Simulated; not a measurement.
The crystal is Y2CF2/Y2CF2 (MXene multilayer).

The cell holds 10 atoms: 2 C, 4 Y and 4 F. Its edges and angles: a = 3.591 Å, b = 3.591 Å, c = 46.300 Å, α = 90.0°, β = 90.0°, γ = 120.0°. It derives from C1F2Y2. Regions: layer 1 (Y2CF2), 5 atoms (1 C, 2 Y and 2 F); layer 2 (Y2CF2), 5 atoms (1 C, 2 Y and 2 F). Vacuum lies along c.

```xyz
10
Lattice="3.5912 0.0000 0.0000 -1.7956 3.1101 0.0000 0.0000 0.0000 46.3000" Properties=species:S:1:pos:R:3
C     0.0000    0.0000   19.8982
Y     0.0000    2.0734   21.2581
Y     1.7956    1.0367   18.5328
F     1.7956    1.0367   22.3830
F     0.0000    2.0734   17.3728
C     0.0000    0.0000   26.4018
Y     0.0000    2.0734   27.7672
Y     1.7956    1.0367   25.0419
F     1.7956    1.0367   28.9272
F     0.0000    2.0734   23.9170
```

The structure was relaxed with PBE-D3(BJ). In the band run's own cell and settings the largest force is 0.07 eV/Å. The runs that relaxed it are not among those shown. PAW set soft_2, made with PBE.

Gaps computed with an electronic-structure code without a self-energy: PBE 1.12 eV, PBE+SOC 1.11 eV and HSE06 1.91 eV.

Question: Estimate the G0W0@PBE gap with 6×6×1 mesh, 415 empty bands, screening to 50 eV, default PAW files.

About 1.89 eV: on its mesh the run moves the gap from 1.12 eV by +0.78 eV. Among the scalar-relativistic levels given, HSE06 is nearest (+0.02 eV). Bands and cutoff are finite, so the gap is not at the basis limit. The miss can reach some tenths of an eV and take either sign; the mesh is an error of its own. Here neighbouring layers have come within bonding distance, so this is no stack of separate sheets. The mesh in the plane is coarse for a sheet; gap and any exciton binding can still move on denser ones. The many-body steps are scalar-relativistic: spin-orbit coupling is not in them.

Measured cost of this study's runs, whether or not they are used above (Y2CF2, 10 atoms, k-mesh 6×6×1, cutoff 420 eV), all on 4 threads of Arm Neoverse V1, shared host:

| run | level | empty bands | screening cutoff | frequencies | wall time |
| --- | --- | --- | --- | --- | --- |
| SCF and bands | PBE | – | – | – | 11 s |
| G0W0 | PBE | 415 | 50 eV | contour deformation | 4.5 min |
| SCF and bands | HSE06 | – | – | – | 3.1 min |
| SCF and bands | PBE, spin-orbit | – | – | – | 56 s |

[Paths, hosts, dates, memory and timing lines, banners, echoed tables and standing remarks are left out of the program output.]

[Logs are printed without paths, hosts, clocks, repeated set-up lines and the standing remarks that a program may print on its own settings, such as how far it seeks lower states.]

[Runs of the session that timed out or met a known fault of the program may be left out.]

[Cells called generated may have been cut or substituted from an entry of the Crystallography Open Database or the Materials Project.]

[Hosts, paths, dates, database ids (printed as entryN), source tags and the programs' standing remarks are cut or masked in the printed files.]
